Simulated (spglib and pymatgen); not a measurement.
Space group I-4m2 (No. 119); a = 7.1149 Å, b = 7.1149 Å, c = 6.2366 Å, α = 90.00°, β = 90.00°, γ = 90.00°

```
atom  site  symmetry       x       y       z
----  ----  --------  ------  ------  ------
Ca      2a      -4m2  0.0000  0.0000  0.0000
Zr      2d      -4m2  0.5000  0.0000  0.2500
V       2c      -4m2  0.0000  0.5000  0.2500
V       2b      -4m2  0.0000  0.0000  0.5000
O       8i       .m.  0.0000  0.3219  0.0592
O       8i       .m.  0.1968  0.0000  0.3336
```

Compute the powder pattern for neutron radiation (λ = 1.5401 Å).

Simulated powder pattern, neutron, λ = 1.5401 Å (kinematic, ideal powder, no thermal factors, coherent scattering alone; the 30 strongest lines at most, above 1 %, up to 2θ = 90°):

```tsv
2θ (°)	I/Imax (%)	hkl
17.61	4.6	(110)
18.90	26	(101)
25.00	30	(200)
31.53	5.2	(211)
35.65	22	(220)
38.34	79	(202)
40.65	100	(301)
45.40	65	(103)
48.32	63	(321)
49.93	37	(312)
51.31	30	(400)
52.52	6.2	(213)
55.16	5.6	(411)
59.02	14	(303)
59.79	12	(402)
62.85	52	(332)
65.10	16	(323)
65.83	15	(422)
67.43	56	(431)+(501)
70.89	10.0	(413)
71.05	11	(224)
73.14	15	(521)
73.87	47	(314)
77.63	7.0	(105)
80.99	33	(600)
81.96	42	(503)+(433)
83.07	29	(215)
85.33	8.4	(532)
87.50	11	(424)
89.49	8.4	(541)
```

Structure: Materials Project mp-1226968, relaxed with DFT. By spglib and pymatgen, symprec 0.01 Å.
